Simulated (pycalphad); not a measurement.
CALPHAD calculation (pycalphad, COST 507 light-alloy database (1999)), 1 atm. These are 1990s assessments: newer ones move some temperatures and phases. Phase fractions are per mole of atoms.

### Question
Give the equilibrium state of Sn-22.95Zn (wt.%) at 87 °C.

### Answer
bct (Sn), fraction 0.651, with 0.15 Zn wt.%; hcp (Zn), fraction 0.349, with >99.99 Zn wt.%.

### Question
Give the equilibrium state of Sn-22.95Zn (wt.%) at 227 °C.

### Answer
```
T = 500.00 K, P = 101325 Pa, N = 1 mol of atoms
G = -25878 J/mol, H = 12686 J/mol, S = 77.13 J/(mol K)  (SER reference)
chemical potentials (J/mol): Sn -27820, Zn -22287
phase             fraction      x(Sn)      x(Zn)
LIQUID              0.7968     0.8143     0.1857
HCP_ZN              0.2032   0.000706     0.9993
```

HCP_ZN is hcp (Zn).
